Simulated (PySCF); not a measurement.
C4H14AlN, SMILES CC[N](C)(C)->[AlH3] (connectivity only; charge and spin as stated), neutral, multiplicity 1.

The structure is a stationary point at B3LYP-D3(BJ)/def2-SVP. The isomer is the one that the SMILES or the coordinates give; other isomers of the formula were not compared. One conformer was computed; it need not be the lowest.

Calculation: TDA-ωB97X/def2-SVPD (PySCF).

Vertical excitations. The molecule is in vacuum.

```json
[
 {"state": "S1", "energy (eV)": "7.10", "λ (nm)": "175", "f": "0.005", "main pairs": "HOMO→LUMO+1 58 %, HOMO→LUMO+4 17 %"},
 {"state": "S2", "energy (eV)": "7.18", "λ (nm)": "173", "f": "0.014", "main pairs": "HOMO−1→LUMO+1 57 %, HOMO−1→LUMO+4 21 %, HOMO−1→LUMO 9 %"},
 {"state": "S3", "energy (eV)": "7.79", "λ (nm)": "159", "f": "0.142", "main pairs": "HOMO→LUMO 53 %, HOMO→LUMO+1 18 %"},
 {"state": "S4", "energy (eV)": "7.84", "λ (nm)": "158", "f": "0.171", "main pairs": "HOMO−1→LUMO 54 %, HOMO−1→LUMO+1 19 %"},
 {"state": "S5", "energy (eV)": "7.87", "λ (nm)": "157", "f": "0.039", "main pairs": "HOMO−1→LUMO+2 16 %, HOMO−1→LUMO+5 12 %, HOMO→LUMO+5 11 %, HOMO→LUMO 9 %"},
 {"state": "S6", "energy (eV)": "8.58", "λ (nm)": "144", "f": "0.029", "main pairs": "HOMO−2→LUMO 53 %, HOMO−2→LUMO+1 21 %"},
 {"state": "T1", "energy (eV)": "6.72", "λ (nm)": "185", "f": "0", "main pairs": "HOMO→LUMO+1 54 %, HOMO→LUMO+4 21 %"},
 {"state": "T2", "energy (eV)": "6.77", "λ (nm)": "183", "f": "0", "main pairs": "HOMO−1→LUMO+1 54 %, HOMO−1→LUMO+4 22 %"}
]
```
Triplets are in the Tamm–Dancoff approximation.
